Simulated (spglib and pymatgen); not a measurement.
An unreduced description of a crystal follows.

```cif
data_Ca4Li4Si8
_chemical_formula_sum 'Ca4 Li4 Si8'
_space_group_name_H-M_alt 'P 1'
_space_group_IT_number 1
_cell_length_a 11.30909
_cell_length_b 10.65170
_cell_length_c 13.29222
_cell_angle_alpha 143.259
_cell_angle_beta 139.005
_cell_angle_gamma 19.632
loop_
_space_group_symop_operation_xyz
  'x, y, z'
loop_
_atom_site_label
_atom_site_type_symbol
_atom_site_fract_x
_atom_site_fract_y
_atom_site_fract_z
_atom_site_occupancy
Ca1 Ca 0.75275 0.69925 0.56639 1
Ca2 Ca 0.25275 0.46521 0.33235 1
Ca3 Ca 0.75275 0.96985 0.06639 1
Ca4 Ca 0.25275 0.73581 0.83235 1
Li1 Li 0.25275 0.08005 0.69934 1
Li2 Li 0.75275 0.35501 0.69940 1
Li3 Li 0.75275 0.58011 0.19940 1
Li4 Li 0.25275 0.85495 0.19934 1
Si1 Si 0.75275 0.62417 0.03001 1
Si2 Si 0.75275 0.97217 0.53001 1
Si3 Si 0.75275 0.30721 0.46968 1
Si4 Si 0.25275 0.46289 0.86873 1
Si5 Si 0.25275 0.81089 0.36873 1
Si6 Si 0.25275 0.26659 0.42906 1
Si7 Si 0.75275 0.16847 0.96968 1
Si8 Si 0.25275 0.12785 0.92906 1
```

Task: Determine the space group and list the independent atoms.

Result: Orthorhombic, point group mmm, Pearson symbol oP16; the primitive cell holds 16 atoms. Sites, in one of the equivalent choices of origin:

Space group Pnma (No. 62); a = 7.9514 Å, b = 3.7996 Å, c = 10.6517 Å, α = 90.00°, β = 90.00°, γ = 90.00°

```
atom  site  symmetry       x       y       z
----  ----  --------  ------  ------  ------
Li      4c       .m.  0.0000  0.2500  0.3875
Ca      4c       .m.  0.1330  0.2500  0.8647
Si      4c       .m.  0.2297  0.2500  0.5694
Si      4c       .m.  0.1694  0.2500  0.1740
```

The structure is the DFT-relaxed one (GGA, GGA+U or r2SCAN) of Materials Project entry mp-13916. By spglib and pymatgen, symprec 0.01 Å.
